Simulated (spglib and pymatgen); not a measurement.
Space group Fm-3m (No. 225); a = b = c = 5.8647 Å, α = β = γ = 90.00°

| atom | site | symmetry | x | y | z |
|---|---|---|---|---|---|
| Ni | 4b | m-3m | 0.5000 | 0.5000 | 0.5000 |
| Ni | 8c | -43m | 0.2500 | 0.2500 | 0.2500 |
| Sn | 4a | m-3m | 0.0000 | 0.0000 | 0.0000 |

Task: Describe the stacking of atomic layers parallel to (211) and the surface mesh of an ideal cut.

Result: Surface mesh 4.147 Å × 10.158 Å, angle 90.0°, area 42.12 Å². The stacking repeats (up to a lateral shift) every 1.197 Å. Layers (atoms within 0.1 Å grouped), per mesh:

| layer | height (Å) | atoms | gap to next (Å) |
|---|---|---|---|
| 1 | 0.00 | Sn Ni3 | 1.20 |

Coordinates from mp-11523 of the Materials Project (computed, not measured). (spglib and pymatgen; tolerance 0.01 Å.)
